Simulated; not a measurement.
## Sensitivity of a calculation on OsN (Pm-3m, 2 atoms in the cell) to its settings

```
CELL_PARAMETERS angstrom
      2.65974     0.00000     0.00000
      0.00000     2.65974     0.00000
      0.00000     0.00000     2.65974
ATOMIC_POSITIONS crystal
  Os 0.00000 0.00000 0.00000
  N  0.50000 0.50000 0.50000
```

Base run A: PBE, harder PAW files (source: dft) run with an electronic-structure code, self-consistent single point.

Its settings: basis.ecutwfc = 870 eV; kpoints.mp_grid.grid = 8 8 8; hamiltonian.xc = pbe; hamiltonian.pseudopotentials = {kind: paw, source: dft}; scf.occupations.method = methfessel_paxton; scf.occupations.width = 0.2 eV.

The starting cell was generated: these elements placed on a structure prototype, without a prior relaxation; it need not be a known phase or ordering of this composition. Its lattice was rescaled by a random factor within 2.5 % of one. Spin polarisation is off; with an odd number of electrons in the cell that forces a metal, and a magnetic state may lie lower. In the base run, with a pressure of about 25 GPa the cell is away from its equilibrium volume at this level. The program's pressure includes its estimate of the finite-basis (Pulay) stress.

ΔF is the free energy per atom less that of run A. A dash stands where there is no value to compare (another energy zero or no entropy term, no result, no spin, no clean gap, or a mesh too coarse for one). Total energies depend on the potentials, the functional and any Hubbard or dispersion term, so they are compared only between runs that share all of them.

Runs:
- B: scf.occupations.method: methfessel_paxton → fermi_dirac; scf.occupations.width: 0.2 eV → 0.05 eV
- C: kpoints.mp_grid.grid: 8 8 8 → 3 3 3
- D: hamiltonian.xc: pbe → pbesol; hamiltonian.dispersion: default → d3bj [PBEsol-D3BJ]
- E: scf.occupations.width: 0.2 eV → 0.5 eV
- F: scf.mixing.algorithm: default (the program chose MSR1) → anderson; scf.mixing.beta: default → 0.2
- G: scf.eigensolver.kind: default (the program chose band_cg) → davidson
- H: scf.mixing.algorithm: default (the program chose MSR1) → broyden; scf.mixing.ndim: default → 2

```csv
run,ΔF (meV/atom),pressure (GPa),k-points
A,0.00,25.20,35
B,-3.4,25.36,35
C,364.0,35.89,4
D,–,5.54,35
E,-2.4,25.72,35
F,0.00,25.20,35
G,0.00,25.20,35
H,0.00,25.20,35
```

Run B against A: The free energy drops by 3.4 meV/atom and the pressure goes from 25.20 to 25.36 GPa.

Run G against A: The free energy hardly moves (within 1 meV/atom) and the pressure stays at 25.20 GPa.

Keys are those of the program.
